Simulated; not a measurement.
# Gate voltage at the highest density: graphene under H-CC-H chair, AB

A layer charged from one gate needs a voltage that grows with the carrier density; the slope is e over the total capacitance.

How it was computed: unnamed code, plane waves with PAW datasets (the program's set soft_2), LDA; isolated slab, charged sheet 6 Å from the outer atoms behind model barriers, atoms held, Fermi-Dirac smearing of 0.05 eV. The voltage is that of the gate against the layer's Fermi level, from the uncharged case, which has no gap over 0.05 eV.

```
  run  added electrons (10¹³ per cm²)  gate voltage (V)
run 1                           −1.00             −1.13
run 2                           −2.00             −2.21
run 3                           −4.00             −4.35
run 4                           −7.00             −7.57
run 5                          −11.00                 ?
```

**Question.** What value belongs in the row marked “?”, and how far can the other rows tell?

A least-squares line through the 4 rows shown has slope 1.0729 and intercept −0.0599; no row lies more than 0.01 V off it. The capacitance is 1.602/1.0729 = 1.49 µF/cm², against 1.48 µF/cm² for plates 6 Å apart in vacuum; it is the larger, as where the added charge has its centre outside the outer atoms (not examined here). The line misses the origin, so the series is curved at low densities. At −11.00 it gives 1.0729 × (−11.00) + (−0.0599) = −11.86 V, beyond the rows fitted. Rounding and scatter of the rows alone allow about ±0.012 V there.

The run itself gives −11.89 V: a miss of −0.03 V, or 0.3 % of the value. The capacitance falls a little towards the highest density.

**Limits.** The gates are model sheets, not atoms, and low densities sample few k-points.

Measured cost of this study's runs, whether or not they are used above (LDA, HC2, 6 atoms, cutoff 420 eV), all on 4 threads of Arm Neoverse V2, shared host:

| run | charge | k-mesh | wall time |
| --- | --- | --- | --- |
| cell relaxation | 0 | 18×18×1 | 21 s |
| SCF, bands and DOS | 0 | 84×84×1 | 69 s |
| SCF and bands | +0.005283 | 84×84×1 | 89 s |
| SCF and bands | +0.010566 | 84×84×1 | 94 s |
| SCF and bands | +0.021132 | 84×84×1 | 93 s |
| SCF and bands | +0.03698 | 84×84×1 | 1.8 min |
| SCF and bands | +0.058112 | 84×84×1 | 100 s |
| SCF, bands and DOS | -0.010566 | 84×84×1 | 87 s |
| SCF, bands and DOS | -0.031697 | 84×84×1 | 100 s |

[Logs are printed without paths, hosts, clocks, repeated set-up lines and the standing remarks that a program may print on its own settings, such as how far it seeks lower states.]
